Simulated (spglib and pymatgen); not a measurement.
Film: ZrPt, Cmcm (No. 63), a = 3.4333 Å, b = 10.4068 Å, c = 4.2824 Å, α = β = γ = 90.00°.

Substrate: Ge, Fd-3m, origin choice 1 (No. 227), a = b = c = 5.6749 Å, α = β = γ = 90.00°; face (110).

Problem. How well do low-index faces of ZrPt match Ge (110)? Give a small common cell within about 3 % in length and 1 % in angle.

Solution. One answer among several that fit: lattice matching after Zur and McGill, cells up to 250 Å², about 3 % in length and 1 % in angle, strain as put on the film; geometry alone, chemistry at the interface ignored.

```csv
film face,film meshes,substrate meshes,area (Å²),side 1 (Å),side 2 (Å),angle (°),strain 1 (%),strain 2 (%)
(100),none,–,–,–,–,–,–,–
(010),14,9,204.9,6.95,29.49,90.0,+1.2,-1.6
(001),none,–,–,–,–,–,–,–
(110),7,7,159.4,6.95,23.05,84.2,-0.1,-2.9
```

Ge: Coordinates from mp-32 of the Materials Project (computed, not measured).

Coordinates from mp-1065995 of the Materials Project (computed, not measured). (spglib and pymatgen; tolerance 0.01 Å.)
